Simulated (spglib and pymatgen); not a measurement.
## SmGa5Co in P4/mmm

```cif
data_CoGa5Sm
_chemical_formula_sum 'Sm1 Ga5 Co1'
_space_group_name_H-M_alt 'P4/mmm'
_space_group_IT_number 123
_space_group_name_Hall '-P 4 2'
_cell_length_a 4.20975
_cell_length_b 4.20975
_cell_length_c 6.85633
_cell_angle_alpha 90.000
_cell_angle_beta 90.000
_cell_angle_gamma 90.000
loop_
_atom_site_label
_atom_site_type_symbol
_atom_site_symmetry_multiplicity
_atom_site_Wyckoff_symbol
_atom_site_fract_x
_atom_site_fract_y
_atom_site_fract_z
_atom_site_occupancy
Sm1 Sm 1 a 0.00000 0.00000 0.00000 1
Ga1 Ga 1 c 0.50000 0.50000 0.00000 1
Ga2 Ga 4 i 0.00000 0.50000 0.31490 1
Co1 Co 1 b 0.00000 0.00000 0.50000 1
```

Do the factor-group analysis of the Γ-point phonons.

Point group 4/mmm, 7 atoms in the primitive cell, 21 modes. Γ = A1g + B1g + 2Eg + 4A2u + B2u + 5Eu. Acoustic: A2u + Eu. IR active: 3A2u + 4Eu. Raman active: A1g + B1g + 2Eg. Silent: B2u. (Labels as in phonopy's character tables, standard setting.)

The structure is the DFT-relaxed one (GGA, GGA+U or r2SCAN) of Materials Project entry mp-19988. Worked out with spglib and pymatgen to 0.01 Å.
